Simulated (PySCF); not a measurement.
Gas-phase reaction: C₂H₆ + 2 H = 2 CH₄

Energies from PySCF, thermal terms from the rigid-rotor harmonic-oscillator model, ideal gas at 1 bar. 'Table' is the NASA 1993 thermochemical table (part measured, part estimated). † marks an energy on the PBE0/def2-TZVP geometry and frequencies; other levels use their own. MP2 freezes the core. 6-31G* has spherical d functions here. Open shells (unrestricted): H (multiplicity 2); the rest are closed-shell singlets. B3LYP is the form with VWN-RPA correlation. MP2 isn't extrapolated to the basis-set limit.

Levels: a) B3LYP/6-31G*; b) PBE/def2-SVP; c) HF/6-31G*; d) PBE0/def2-QZVP†; e) MP2/def2-SVP†.

Order the levels by the distance of their ΔH°(298 K) from the table for this reaction, closest first.

a (-3 kJ), d (+20 kJ), b (+33 kJ), e (+50 kJ), c (+106 kJ)

The table gives -501 kJ. The order holds for this reaction alone, and for the 1993 entries, some of which have been revised since.
